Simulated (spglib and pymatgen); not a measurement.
Total pair distribution g(r) of the ideal crystal, all pairs weighted alike, broadened by a Gaussian of σ = 0.08 Å:

```
r (Å) | g(r)
      1.6 |  0.00
      1.7 |  0.03
      1.8 | #### 0.54
      1.9 | ###################### 2.87
      2.0 | ############################## 3.89
      2.1 | ########### 1.40
      2.2 | # 0.13
      2.3 |  0.00
      2.4 |  0.01
      2.5 | # 0.16
      2.6 | ##### 0.71
      2.7 | ######## 1.09
      2.8 | ################## 2.34
      2.9 | ######################### 3.28
      3.0 | ############### 1.88
      3.1 | #### 0.50
      3.2 |  0.06
      3.3 | # 0.09
      3.4 | ##### 0.70
      3.5 | ############### 1.89
      3.6 | ############## 1.88
      3.7 | ####### 0.87
      3.8 | ## 0.32
      3.9 | #### 0.48
      4.0 | #### 0.58
      4.1 | #### 0.54
      4.2 | ###### 0.72
      4.3 | #### 0.56
      4.4 | ### 0.34
      4.5 | ########## 1.30
      4.6 | ################## 2.30
      4.7 | ############# 1.66
      4.8 | ####### 0.96
      4.9 | ######## 1.04
      5.0 | ########## 1.32
      5.1 | ########### 1.39
      5.2 | ####### 0.96
      5.3 | #### 0.51
      5.4 | ##### 0.68
      5.5 | ####### 0.91
      5.6 | ###### 0.82
      5.7 | ####### 0.92
      5.8 | ######### 1.16
      5.9 | ########### 1.41
      6.0 | ######## 1.04
```

### Question
Which structure gives this pair distribution?
A. KVF3, Pm-3m (No. 221), a = b = c = 4.1294 Å, α = β = γ = 90.00°
B. VBiO4, C2/c (No. 15), a = 7.3379 Å, b = 11.7477 Å, c = 5.1774 Å, α = γ = 90.00°, β = 134.88°
C. VBrO, Pmmn, origin choice 1 (No. 59), a = 3.4282 Å, b = 3.7769 Å, c = 8.7053 Å, α = β = γ = 90.00°
D. KV4O8, I4/m (No. 87), a = b = 10.2344 Å, c = 2.9208 Å, α = β = γ = 90.00°

### Answer
D, KV4O8, I4/m (No. 87), a = b = 10.2344 Å, c = 2.9208 Å, α = β = γ = 90.00°

Other candidates: VBrO, DFT-relaxed, Materials Project mp-27841; VBiO4, DFT-relaxed, Materials Project mp-23506; KVF3, DFT-relaxed, Materials Project mp-557257.

The structure is the DFT-relaxed one (GGA, GGA+U or r2SCAN) of Materials Project entry mp-29230. By spglib and pymatgen, symprec 0.01 Å.
